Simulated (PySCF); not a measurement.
Gas-phase reaction: H2S + 5 O ⇌ SO3 + H2O2

Method: PySCF energies (xtb for GFN2) plus ideal-gas RRHO corrections (1 bar). Table values come from the NASA 1993 polynomials. † marks an energy on the PBE0/def2-TZVP geometry and frequencies; other levels use their own. CCSD(T) freezes the core. 6-31G* has spherical d functions here. Open shells (unrestricted): O (multiplicity 3); the rest are closed-shell singlets. GFN2 has no spin-polarisation term. Spin-orbit splitting is ignored; it lowers the true energy and changes the entropy of O. B3LYP is the form with VWN-RPA correlation. CCSD(T) isn't extrapolated to the basis-set limit. Warning, point group unlike the PBE0 one: H2O2 (GFN2-xTB).

Levels: a) HF/6-31G*; b) B3LYP/def2-TZVP†; c) CCSD(T)/def2-TZVPP†; d) GFN2-xTB; e) LDA/def2-TZVP†.

Q: Order the levels by the distance of their ΔH°(298 K) from the table for this reaction, closest first.

A: b (+70 kJ), c (+128 kJ), e (-626 kJ), a (+1396 kJ), d (-1774 kJ)

The table gives -1757 kJ. The order holds for this reaction alone, and for the 1993 entries, some of which have been revised since.
